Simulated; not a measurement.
# Screening in ZnHOF (Pnma), part 2 of 2

How strongly does ZnHOF (Pnma) screen? Routes: perturbation theory, a sum over states and the RPA step of G0W0.

Linear response on PBE, plane waves, PAW. Known limits of the many-body steps: not at the basis limit; d shell near the gap, gap tends to lie low; coarse k mesh.

So far. Step 2 (Response to a homogeneous field): One over ε∞ averages 0.34, above the quarter of exact exchange in PBE0, which should therefore fall short.

## Step 3: Independent-particle spectrum

The independent-particle spectrum shows where the oscillator strength lies, before excitons and local fields.

This step: independent-particle optics on PBE, plane waves, PAW; PAW set soft_1.

input.yaml reads:

```yaml
crystal:
  lattice:
    - [10.228, 0.0, 0.0]
    - [0.0, 3.1125, 0.0]
    - [0.0, 0.0, 4.7165]
  atoms:
    - { symbol: Zn, position: [0.1282184739, 0.75, 0.524912331] }
    - { symbol: Zn, position: [0.3717815261, 0.25, 0.024912331] }
    - { symbol: Zn, position: [0.6282184739, 0.75, 0.975087669] }
    - { symbol: Zn, position: [0.8717815261, 0.25, 0.475087669] }
    - { symbol: H, position: [0.9141167078, 0.75, 0.9037693427] }
    - { symbol: H, position: [0.5858832922, 0.25, 0.4037693427] }
    - { symbol: H, position: [0.4141167078, 0.75, 0.5962306573] }
    - { symbol: H, position: [0.0858832922, 0.25, 0.0962306573] }
    - { symbol: O, position: [0.4418459365, 0.75, 0.795157278] }
    - { symbol: O, position: [0.0581540635, 0.25, 0.295157278] }
    - { symbol: O, position: [0.9418459365, 0.75, 0.704842722] }
    - { symbol: O, position: [0.5581540635, 0.25, 0.204842722] }
    - { symbol: F, position: [0.1935687898, 0.25, 0.8019459431] }
    - { symbol: F, position: [0.3064312102, 0.75, 0.3019459431] }
    - { symbol: F, position: [0.6935687898, 0.25, 0.6980540569] }
    - { symbol: F, position: [0.8064312102, 0.75, 0.1980540569] }
kpoints:
  mp_grid: { grid: [2, 8, 6] }
hamiltonian:
  xc: pbe
  pseudopotentials: { kind: paw, paw: { folder: soft_1 } }
scf:
  occupations: { method: fixed }
  n_extra_bands: 102
output:
  optics: { e_range: [0, 25], de: 0.1, sigma: 0.2 }
```

The run is started by

```
dft run input.yaml --threads 2 --pin off --max-ram 92160MiB --backend cuda --events-out ev --progress --plain --runs-dir out --devices 1 --max-vram 13GiB
```

Numbers of over 12 decimals in the logs are rounded to 6 here.

What it wrote:

```text
[...]
GPUs: using 1 of 1 available (devices: 1).
[...]
GPU FFT provider: cuFFT
GPU libraries: cuBLAS 13.8.2, cuFFT 12.4.0, cuSOLVER 12.3.4
Crystal: 16 atoms, lattice volume = 150.148 Å³
Basis set: ecut = 420 eV, 2935 PW (Γ)
Bands: 154, of which v1, the nominal top of the filled ones, is band 52 counted from 1 (51 counted from 0)
Symmetry: 8 space group operations
[...]
k-points: 40 of 96
[...]
GPU buffer pool allocated for 55296 grid points (all kernels)
[...]
SCF iter   1: F=—  HF=-18867.553434 eV  |F-HF|=—  |Δ(HF+E_count)|=         —  Δρ=2.35e-1  dr2=6.96e1  ethr=3.10e-3  ⟨swp⟩=4.9  Hψ=22800  notcnv=0  defer=3938
[...]
SCF iter  14: F=-18847.371037 eV  HF=-18847.371037 eV  |F-HF|=7.28e-12  |Δ(HF+E_count)|=  1.46e-11  Δρ=3.94e-8  dr2=1.37e-12  ethr=1.00e-12  ⟨swp⟩=2.0  Hψ=8401  notcnv=0
SCF 1 converged in 14 iterations: F = -18847.371037 eV  dr2 = 1.37e-12
[...]
Optics k sum: 0 of 40 k-points
Optics k sum: 2 of 40 k-points
[...]
Optics k sum: 40 of 40 k-points
[...]
SCF converged after 14 iterations
Free energy (F): -18847.371037 eV
[...]
Internal energy: -18847.371037 eV  (E = F + TS)
E sigma→0 (E₀):  -18847.371037 eV
Fermi energy:    4.679711 eV
[...]
--- Band table (eV; the first three rows and the last of 40) ---
  k-point 0: bands = [... 48 lower, 4.1814, 4.3475, 4.6093, 4.6797, 7.4074, 9.7256, 10.1329, 12.1424, ... 98 higher]
  k-point 1: bands = [... 48 lower, 4.1723, 4.3312, 4.5750, 4.6413, 7.8077, 9.8682, 10.3010, 11.8934, ... 98 higher]
  k-point 2: bands = [... 48 lower, 4.1852, 4.2903, 4.5084, 4.5529, 8.7524, 10.2968, 10.5947, 11.3667, ... 98 higher]
  k-point 39: bands = [... 48 lower, 3.9707, 3.9707, 3.9707, 3.9707, 11.9609, 11.9609, 11.9609, 11.9609, ... 98 higher]
```

Run time: 34 s. Hardware: 1 × NVIDIA H100 80GB HBM3 (shared by 6 runs) with 2 threads of AMD EPYC 7R13 (Zen 3), shared host; peak memory 3.6 GiB.

This step gave:

```
ε∞ without local fields (xx, yy, zz)                                   : 3.048, 3.012, 2.945
electrons in the f-sum (xx, yy, zz)                                    : 50.50, 50.22, 51.97
bands in the explicit sum (the static value is completed to all bands) : 154
```

The sum gives ε∞ = 3.05, 3.01 and 2.94 without local fields.

The ε₂ has structure finer than the step of the table below, so its rows give means over 1 eV, whole bins alone (the curve runs from 0 to 25 eV). Peaks (eV: height): xx 8.0: 2.00, 9.1: 2.30, 10.4: 2.10, 14.7: 2.77; yy 9.3: 2.86, 13.0: 2.59, 15.8: 2.29; zz 10.9: 2.91, 15.2: 3.52.

Independent particles, no local fields, Gaussian width 0.2 eV. The ε₂ by photon energy; means over each step:

| photon energy (eV) | xx | yy | zz |
| --- | --- | --- | --- |
| 2 | 0 | 1.0e-4 | 0 |
| 3 | 0.0135 | 0.150 | 0.00244 |
| 4 | 0.295 | 0.308 | 0.0436 |
| 5 | 1.15 | 0.469 | 0.225 |
| 6 | 1.46 | 1.13 | 0.797 |
| 7 | 1.63 | 1.44 | 1.20 |
| 8 | 1.87 | 2.26 | 1.59 |
| 9 | 2.03 | 2.79 | 2.14 |
| 10 | 1.85 | 2.26 | 2.48 |
| 11 | 1.81 | 1.66 | 2.60 |
| 12 | 1.67 | 1.86 | 1.82 |
| 13 | 2.18 | 2.40 | 2.27 |
| 14 | 2.29 | 1.97 | 2.69 |
| 15 | 2.64 | 2.02 | 3.22 |
| 16 | 2.33 | 2.21 | 2.85 |
| 17 | 2.00 | 1.92 | 2.25 |
| 18 | 1.67 | 1.58 | 2.17 |
| 19 | 1.22 | 1.04 | 1.67 |
| 20 | 1.00 | 0.863 | 1.09 |
| 21 | 0.805 | 0.786 | 0.619 |
| 22 | 0.747 | 0.772 | 0.626 |
| 23 | 0.543 | 0.706 | 0.504 |
| 24 | 0.519 | 0.566 | 0.512 |

The loss function has structure finer than the step of the table below, so its rows give means over 1 eV, whole bins alone (the curve runs from 0 to 25 eV). Peaks (eV: height): xx 22.6: 1.34; yy 20.0: 1.04, 23.7: 1.11; zz 21.0: 1.73, 22.4: 1.64.

Independent particles, no local fields, Gaussian width 0.2 eV. Table of loss function by photon energy; means over each step:

| photon energy (eV) | xx | yy | zz |
| --- | --- | --- | --- |
| 2 | 0 | 1.0e-5 | 0 |
| 3 | 0.00115 | 0.0138 | 2.5e-4 |
| 4 | 0.0191 | 0.0277 | 0.00403 |
| 5 | 0.0757 | 0.0342 | 0.0163 |
| 6 | 0.111 | 0.0761 | 0.0536 |
| 7 | 0.135 | 0.0952 | 0.0807 |
| 8 | 0.170 | 0.131 | 0.104 |
| 9 | 0.193 | 0.198 | 0.133 |
| 10 | 0.225 | 0.300 | 0.169 |
| 11 | 0.257 | 0.288 | 0.252 |
| 12 | 0.228 | 0.235 | 0.242 |
| 13 | 0.254 | 0.300 | 0.215 |
| 14 | 0.269 | 0.360 | 0.240 |
| 15 | 0.313 | 0.363 | 0.249 |
| 16 | 0.398 | 0.401 | 0.349 |
| 17 | 0.491 | 0.491 | 0.439 |
| 18 | 0.603 | 0.642 | 0.458 |
| 19 | 0.806 | 0.948 | 0.577 |
| 20 | 0.985 | 1.01 | 0.812 |
| 21 | 1.10 | 0.935 | 1.54 |
| 22 | 1.17 | 0.941 | 1.50 |
| 23 | 1.22 | 0.998 | 1.45 |
| 24 | 0.973 | 1.03 | 1.20 |

Independent particles, no local fields, Gaussian width 0.2 eV. ε₁ against photon energy:

| photon energy (eV) | xx | yy | zz |
| --- | --- | --- | --- |
| 0.0 | 2.96 | 2.93 | 2.86 |
| 0.5 | 2.97 | 2.93 | 2.87 |
| 1.0 | 2.99 | 2.95 | 2.88 |
| 1.5 | 3.02 | 2.99 | 2.90 |
| 2.0 | 3.08 | 3.05 | 2.94 |
| 2.5 | 3.16 | 3.16 | 2.98 |
| 3.0 | 3.29 | 3.30 | 3.05 |
| 3.5 | 3.50 | 3.27 | 3.14 |
| 4.0 | 3.80 | 3.31 | 3.25 |
| 4.5 | 4.01 | 3.40 | 3.39 |
| 5.0 | 3.73 | 3.61 | 3.64 |
| 5.5 | 3.50 | 3.86 | 3.81 |
| 6.0 | 3.31 | 3.66 | 3.77 |
| 6.5 | 3.23 | 3.55 | 3.72 |
| 7.0 | 3.01 | 3.58 | 3.65 |
| 7.5 | 3.05 | 3.73 | 3.63 |
| 8.0 | 2.73 | 3.50 | 3.60 |
| 8.5 | 2.59 | 3.07 | 3.52 |
| 9.0 | 2.71 | 2.53 | 3.55 |
| 9.5 | 1.97 | 1.85 | 2.97 |
| 10.0 | 2.37 | 1.52 | 2.98 |
| 10.5 | 1.99 | 1.50 | 2.60 |
| 11.0 | 2.02 | 1.78 | 1.81 |
| 11.5 | 1.92 | 1.93 | 1.68 |
| 12.0 | 2.05 | 2.12 | 2.02 |
| 12.5 | 2.45 | 2.08 | 2.42 |
| 13.0 | 1.88 | 1.57 | 2.28 |
| 13.5 | 1.91 | 1.10 | 2.24 |
| 14.0 | 1.71 | 1.32 | 1.90 |
| 14.5 | 1.79 | 1.30 | 1.91 |
| 15.0 | 1.13 | 1.18 | 1.70 |
| 15.5 | 0.777 | 1.20 | 0.670 |
| 16.0 | 0.699 | 0.788 | 0.308 |
| 16.5 | 0.472 | 0.496 | 0.227 |
| 17.0 | 0.221 | 0.470 | 0.240 |
| 17.5 | 0.251 | 0.243 | 0.256 |
| 18.0 | 0.0365 | 0.0205 | -0.00119 |
| 18.5 | -0.0173 | 0.0159 | -0.303 |
| 19.0 | 0.190 | 0.0972 | -0.365 |
| 19.5 | 0.109 | 0.282 | -0.392 |
| 20.0 | 0.116 | 0.309 | -0.505 |
| 20.5 | 0.194 | 0.368 | -0.315 |
| 21.0 | 0.289 | 0.503 | -0.0175 |
| 21.5 | 0.343 | 0.467 | 0.167 |
| 22.0 | 0.267 | 0.491 | 0.127 |
| 22.5 | 0.287 | 0.466 | 0.208 |
| 23.0 | 0.385 | 0.467 | 0.306 |
| 23.5 | 0.476 | 0.423 | 0.396 |
| 24.0 | 0.502 | 0.487 | 0.393 |
| 24.5 | 0.539 | 0.522 | 0.415 |
| 25.0 | 0.530 | 0.559 | 0.469 |

## Step 4: RPA screening from the G0W0 run

G0W0 replaces the xc potential by the self-energy, built once from these orbitals. Only a window of levels is corrected, while the sums run over the empty bands that the input names. This step takes PAW set soft_1 files.

This step: G0W0 on PBE, plane waves, PAW; PAW set soft_1.

input.yaml, as its differences from that of step 3:

```diff
@@ -23,3 +23,3 @@
 kpoints:
-  mp_grid: { grid: [2, 8, 6] }
+  mp_grid: { grid: [2, 4, 4] }
 hamiltonian:
@@ -29,4 +29,7 @@
   occupations: { method: fixed }
-  n_extra_bands: 102
-output:
-  optics: { e_range: [0, 25], de: 0.1, sigma: 0.2 }
+gw:
+  n_empty_bands: 690
+  ecut_chi: 160.0
+  qp_bands: [v4, c4]
+  qp_kpoints: band_edges
+  screening: { model: contour_deformation }
```

What it wrote:

```text
GPUs: using 1 of 1 available (devices: 1).
[...]
GPU FFT provider: cuFFT
GPU libraries: cuBLAS 13.8.2, cuFFT 12.4.0, cuSOLVER 12.3.4
Crystal: 16 atoms, lattice volume = 150.148 Å³
Basis set: ecut = 420 eV, 2935 PW (Γ)
Bands: 68, of which v1, the nominal top of the filled ones, is band 52 counted from 1 (51 counted from 0)
Symmetry: 8 space group operations
[...]
k-points: 18 of 32
[...]
0    56     12.1429   -10.3577    -4.3019   -16.1192  0.8225    13.6281    13.6023  root
[...]
17    53     11.9615   -11.3272    -4.3681   -17.3098  0.8214    13.6066    13.5760  root
    17    54     11.9615   -11.3272    -4.3681   -17.3098  0.8214    13.6066    13.5760  root
    17    55     11.9615   -11.3272    -4.3681   -17.3098  0.8214    13.6066    13.5760  root
    17    56     11.9615   -11.3272    -4.3681   -17.3098  0.8214    13.6066    13.5760  root
[key lines of the parts left out:]
SCF converged after 11 iterations
Free energy (F): -18847.363648 eV
Fermi energy:    4.682211 eV
```

Elapsed: 48 s, on 1 × NVIDIA H100 80GB HBM3 (shared by 6 runs) with 2 threads; peak memory 3.2 GiB; 70 s of CPU time.

Numbers from this step:

| Item | Value |
| --- | --- |
| bands summed | 742 |
| RPA ε∞ on this mesh (eigenvalues) | 2.708, 2.888, 2.944 |
| plane waves in the screening matrix | 699 |
| G0W0 gap on the mesh | 5.310 eV |
| k of the valence top | 0, 0, 0 |
| k of the conduction bottom | 0, 0, 0 |
| starting gap on the mesh | 2.726 eV |
| least direct G0W0 gap on the computed points | 5.310 eV |

The gap on the mesh goes from 2.73 eV to 5.31 eV, a correction of +2.58 eV. Between the two edge states, bare exchange in place of the xc potential would open the gap by 11.38 eV, and correlation takes back 8.80 eV.

Mean over the mesh in bins of 0.25 1/Å. Static inverse dielectric function, diagonal against length of q+G:

| length of q+G (Å⁻¹) | static inverse dielectric function, diagonal |
| --- | --- |
| 0.32 | 0.373 |
| 0.55 | 0.398 |
| 0.76 | 0.431 |
| 1.03 | 0.479 |
| 1.27 | 0.527 |
| 1.51 | 0.575 |
| 1.75 | 0.621 |
| 2.00 | 0.669 |
| 2.25 | 0.710 |
| 2.51 | 0.750 |
| 2.76 | 0.785 |
| 3.01 | 0.815 |
| 3.25 | 0.839 |
| 3.49 | 0.860 |
| 3.75 | 0.879 |
| 4.01 | 0.895 |
| 4.26 | 0.908 |
| 4.51 | 0.921 |
| 4.75 | 0.931 |
| 5.01 | 0.940 |
| 5.26 | 0.949 |
| 5.50 | 0.956 |
| 5.75 | 0.963 |
| 6.00 | 0.969 |
| 6.25 | 0.973 |
| 6.43 | 0.976 |

## Step 5: The values together

Times are wall times on 1 × NVIDIA H100 80GB HBM3 (shared by 6 runs) with 2 threads of AMD EPYC 7R13 (Zen 3), shared host, good to a factor of about two.

| method | mesh | ε∞, low | middle | high | mean | time |
| --- | --- | --- | --- | --- | --- | --- |
| perturbation theory (local fields and xc kernel) | 2×6×4 (response on 240 points) | 2.81 | 2.96 | 2.98 | 2.92 | 29 s |
| sum over states (no local fields) | 2×8×6 | 2.94 | 3.01 | 3.05 | 3.00 | 34 s |
| RPA with local fields, on the GW mesh | 2×4×4 | 2.71 | 2.89 | 2.94 | 2.85 | 48 s |

## Step 6: What came out

```json
{
 "perturbation theory (local fields and xc kernel)": "2.81, 2.96, 2.98",
 "sum over states (no local fields)": "2.94, 3.01, 3.05",
 "RPA with local fields, on the GW mesh": "2.71, 2.89, 2.94"
}
```

**Reading.** Mean Born effective charge: Zn1 2.24, H5 0.51, O9 -1.44, F13 -1.31 e. Distinct peaks of the ε₂ (xx) stand at 8.0, 9.1, 10.4 and 14.7 eV; the one at 14.7 eV is strongest. The loss function (xx) has its highest peak at 22.6 eV. The sum without local fields gives 3.00 in the mean against 2.92 by perturbation theory; local fields lower ε∞ and the xc kernel gives part of it back, though the sum also carries the error of its own mesh. The RPA values on the 2×4×4 mesh average 0.98 times those of perturbation theory (means 2.85 and 2.92). Without the xc kernel RPA should lie a little lower, and the mean does, by little. PBE usually puts the gap too low, which tends to raise ε∞. Ions are clamped, so the lattice part of the static constant is not in these numbers.

[Paths, hosts, dates, memory and timing lines, banners, echoed tables and standing remarks are left out of the program output.]

[Logs are printed without paths, hosts, clocks, repeated set-up lines and the standing remarks that a program may print on its own settings, such as how far it seeks lower states.]

[Runs of the session that timed out or met a known fault of the program may be left out.]

[Cells called generated may have been cut or substituted from an entry of the Crystallography Open Database or the Materials Project.]

[Hosts, paths, dates, database ids (printed as entryN), source tags and the programs' standing remarks are cut or masked in the printed files.]
